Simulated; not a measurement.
Spin states of [pentachlorodisilane]+, started from a rough parent molecule geometry. Each multiplicity (2, 4) was relaxed separately from this start (or a copy with other small noise):

```xyz
8

Cl     1.6447    -1.9218     0.7921
Si     1.1632    -0.2211    -0.0801
Cl     2.1949     1.2714     0.7388
Si    -1.1084     0.1895     0.0148
Cl    -1.8590     0.3742     1.8614
Cl    -1.5656     1.9055    -0.9288
Cl    -2.1226    -1.3130    -0.9067
H      1.6527    -0.2846    -1.4914
```

Charge 1. Energies are electronic, without zero-point terms. Only these multiplicities were tried. The multiplicity alone is fixed; the spatial state is the one that the search reached.

Results with PBE0/def2-SVP (unrestricted):

```csv
state,ΔE (kcal/mol),<S²>,point group,bonding,Hessian
doublet,0.0,0.75,Cs,same bonds,minimum
quartet,83.4,3.76,C1,"complex of Cl2HSi + Cl3Si (closest contact Cl···Cl 2.7 Å, total charge +1)",minimum
```

- doublet: Bonds (Å): Cl1–Si2 2.007, Si2–Cl3 2.007, Si2–Si4 2.599, Si2–H8 1.481, Si4–Cl5 2.003, Si4–Cl6 2.008, Si4–Cl7 2.008; angles (°): Cl1–Si2–Cl3 115.9, Cl1–Si2–Si4 102.7, Cl1–Si2–H8 115.9, Cl3–Si2–Si4 102.7, Cl3–Si2–H8 115.9, Si4–Si2–H8 100.3, Si2–Si4–Cl5 104.7, Si2–Si4–Cl6 100.6 (the first ones only).
- quartet: Distances (Å): Cl1–Si2 2.185, Si2–Cl3 2.043, Si2–H8 1.496, Si4–Cl5 2.203, Si4–Cl6 2.026, Si4–Cl7 2.033; angles (°): Cl1–Si2–Cl3 105.6, Cl1–Si2–H8 100.6, Cl3–Si2–H8 111.9, Cl5–Si4–Cl6 99.0, Cl5–Si4–Cl7 105.7, Cl6–Si4–Cl7 114.6; closest contact between the pieces: Cl1···Cl5 2.65.

quartet: On the way the run lingered on a plateau 11.0 kcal/mol above its end.
quartet: Which piece holds the charge and spin is not read from the run.
